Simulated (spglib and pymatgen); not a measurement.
## KIO3: one structure

Space group R3, hexagonal axes (No. 146); a = 12.5452 Å, b = 12.5452 Å, c = 15.4976 Å, α = 90.00°, β = 90.00°, γ = 120.00°

| atom | site | symmetry | x | y | z |
|---|---|---|---|---|---|
| K | 9b | 1 | 0.1478 | 0.3250 | 0.3144 |
| K | 9b | 1 | 0.3426 | 0.1576 | 0.1480 |
| K | 3a | 3. | 0.0000 | 0.0000 | 0.4812 |
| K | 3a | 3. | 0.0000 | 0.0000 | 0.9814 |
| I | 3a | 3. | 0.0000 | 0.0000 | 0.2278 |
| I | 3a | 3. | 0.0000 | 0.0000 | 0.7266 |
| I | 9b | 1 | 0.4913 | 0.4913 | 0.7301 |
| I | 9b | 1 | 0.5103 | 0.0012 | 0.2293 |
| O | 9b | 1 | 0.2468 | 0.2470 | 0.0259 |
| O | 9b | 1 | 0.3325 | 0.4131 | 0.1925 |
| O | 9b | 1 | 0.3923 | 0.1051 | 0.3220 |
| O | 9b | 1 | 0.0615 | 0.4425 | 0.1548 |
| O | 9b | 1 | 0.1855 | 0.1264 | 0.3456 |
| O | 9b | 1 | 0.6059 | 0.1494 | 0.1778 |
| O | 9b | 1 | 0.5241 | 0.2302 | 0.0046 |
| O | 9b | 1 | 0.0370 | 0.1419 | 0.1726 |

Primitive lattice vectors (Å):
```
 6.2726   3.6215   5.1659
-6.2726   3.6215   5.1659
 0.0000  -7.2429   5.1659
```

### Question
Compute the reciprocal basis b1, b2, b3 (a_i·b_j = 2π δ_ij).

### Answer
rows in 1/Å:
```
 0.5008   0.2892   0.4054
-0.5008   0.2892   0.4054
 0.0000  -0.5783   0.4054
```

Zone volume 0.3523 Å⁻³.

### Question
Reduce the Γ-centred 4×4×4 Monkhorst–Pack mesh by symmetry and time reversal: how many points are left?

### Answer
14 of 64.

Structure: Materials Project mp-1200675, relaxed with DFT. Analysis: spglib and pymatgen, 0.01 Å.
